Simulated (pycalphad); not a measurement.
An equivalent pycalphad script:

```python
from pycalphad import Database, equilibrium, calculate, variables as v
import numpy as np
db = Database('COST507.tdb')
comps = ['MG', 'LI', 'CU', 'VA']
phases = ['BCC_A2', 'CUMG2', 'FCC_A1', 'HCP_A3', 'LAVES_C15', 'LIQUID']
eq = equilibrium(db, comps, phases, {v.X('LI'): 0.0138, v.X('CU'): 0.0233, v.T: np.arange(1050, 349, -20), v.P: 101325, v.N: 1}, output=['HM', 'SM'])
```

Computed with pycalphad from the COST 507 light-alloy database (1999), at 1 atm. These are 1990s assessments: newer ones move some temperatures and phases. The system is extrapolated from its subsystems; higher-order compounds may be missing. Phase fractions are per mole of atoms. Diffusion is slow at the low end, where real alloys seldom reach equilibrium.

Results at three of the temperatures:

```
T = 1010.00 K, P = 101325 Pa, N = 1 mol of atoms
G = -49907 J/mol, H = 28468 J/mol, S = 77.60 J/(mol K)  (SER reference)
chemical potentials (J/mol): Mg -48210, Li -86708, Cu -98243
phase             fraction      x(Mg)      x(Li)      x(Cu)
LIQUID              1.0000     0.9629     0.0138     0.0233
```

```
T = 950.00 K, P = 101325 Pa, N = 1 mol of atoms
G = -45313 J/mol, H = 26422 J/mol, S = 75.51 J/(mol K)  (SER reference)
chemical potentials (J/mol): Mg -43675, Li -80532, Cu -92159
phase             fraction      x(Mg)      x(Li)      x(Cu)
LIQUID              1.0000     0.9629     0.0138     0.0233
```

```
T = 550.00 K, P = 101325 Pa, N = 1 mol of atoms
G = -21193 J/mol, H = 5877 J/mol, S = 49.22 J/(mol K)  (SER reference)
chemical potentials (J/mol): Mg -20229, Li -43483, Cu -47829
phase             fraction      x(Mg)      x(Li)      x(Cu)
HCP_A3              0.9302     0.9851     0.0148   2.28e-05
CUMG2               0.0698     0.6667       none     0.3333
```

Changes of the phase set, refined by bisection:

| T (K) | phases above | phases below |
|---|---|---|
| 900.0 | liquid | hcp + liquid |
| 761.3 | hcp + liquid | CUMG2 + hcp + liquid |
| 761.2 | CUMG2 + hcp + liquid | CUMG2 + hcp |

Database names, with the compositions (at.%) that they take in these runs: CUMG2: Mg 67 Cu 33. HCP_A3 is hcp. An entry "none" or "no" means that the model of the phase leaves that element out.
